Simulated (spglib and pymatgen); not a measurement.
Space group Pm-3m (No. 221); a = b = c = 5.2392 Å, α = β = γ = 90.00°

| atom | site | symmetry | x | y | z |
|---|---|---|---|---|---|
| La | 3c | 4/mm.m | 0.0000 | 0.5000 | 0.5000 |
| Pb | 1a | m-3m | 0.0000 | 0.0000 | 0.0000 |
| C | 1b | m-3m | 0.5000 | 0.5000 | 0.5000 |

Q: Decompose the zone-centre vibrations into irreducible representations and say which are IR or Raman active.

A: Point group m-3m, 5 atoms in the primitive cell, 15 modes. Γ = 4T1u + T2u. Acoustic: T1u. IR active: 3T1u. Raman active: none. Silent: T2u. (Labels as in phonopy's character tables, standard setting.)

Coordinates from mp-10611 of the Materials Project (computed, not measured). By spglib and pymatgen, symprec 0.01 Å.
